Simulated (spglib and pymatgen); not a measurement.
Space group I4/mmm (No. 139); a = b = 8.873 Å, c = 5.005 Å, α = β = γ = 90.00°

| atom | site | symmetry | x | y | z |
|---|---|---|---|---|---|
| La | 2a | 4/mmm | 0.0000 | 0.0000 | 0.0000 |
| Al | 8j | m2m. | 0.0000 | 0.2287 | 0.5000 |
| Al | 8i | m2m. | 0.0000 | 0.3458 | 0.0000 |
| Fe | 8f | ..2/m | 0.2500 | 0.2500 | 0.2500 |

**Question.** What layers does a cut along (100) meet, and what is the surface unit cell?

**Answer.** Surface mesh 5.005 Å × 8.873 Å, angle 90.0°, area 44.41 Å². The stacking repeats (up to a lateral shift) every 4.436 Å. Layers (atoms within 0.1 Å grouped), per mesh:

```json
[
 {"layer": "1", "height (Å)": "0.00", "atoms": "Al4 La", "gap to next (Å)": "1.37"},
 {"layer": "2", "height (Å)": "1.37", "atoms": "Al", "gap to next (Å)": "0.66"},
 {"layer": "3", "height (Å)": "2.03", "atoms": "Al", "gap to next (Å)": "0.19"},
 {"layer": "4", "height (Å)": "2.22", "atoms": "Fe4", "gap to next (Å)": "0.19"},
 {"layer": "5", "height (Å)": "2.41", "atoms": "Al", "gap to next (Å)": "0.66"},
 {"layer": "6", "height (Å)": "3.07", "atoms": "Al", "gap to next (Å)": "1.37"}
]
```

Coordinates from mp-977054 of the Materials Project (computed, not measured). Analysis: spglib and pymatgen, 0.01 Å.
